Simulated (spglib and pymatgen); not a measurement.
Space group Pnma (No. 62); a = 6.6090 Å, b = 3.5166 Å, c = 7.8967 Å, α = β = γ = 90.00°

| atom | site | symmetry | x | y | z |
|---|---|---|---|---|---|
| Zr | 4c | .m. | 0.0405 | 0.2500 | 0.8306 |
| V | 4c | .m. | 0.1282 | 0.2500 | 0.4429 |
| P | 4c | .m. | 0.2610 | 0.2500 | 0.1366 |

**Question.** How many optical modes are there at Γ, of which symmetry, and which show in IR and Raman spectra?

**Answer.** Point group mmm, 12 atoms in the primitive cell, 36 modes. Γ = 6Ag + 3B1g + 6B2g + 3B3g + 3Au + 6B1u + 3B2u + 6B3u. Acoustic: B1u + B2u + B3u. IR active: 5B1u + 2B2u + 5B3u. Raman active: 6Ag + 3B1g + 6B2g + 3B3g. Silent: 3Au. (Labels as in phonopy's character tables, standard setting.)

**Question.** Which tensor components does the point group allow?

**Answer.** 
- Point group: mmm
- Centre of inversion: yes
- Chiral (Sohncke) group: no
- Spontaneous polarisation: forbidden
- Dielectric tensor: 3 independent; non-zero ε11, ε22, ε33
- Piezoelectric tensor: all zero
- Elastic tensor: 9 independent; non-zero C11, C12, C13, C22, C23, C33, C44, C55, C66

(Cartesian frame: a along x, b in the xy plane; Voigt indices.)

Coordinates from mp-22302 of the Materials Project (computed, not measured). By spglib and pymatgen, symprec 0.01 Å.
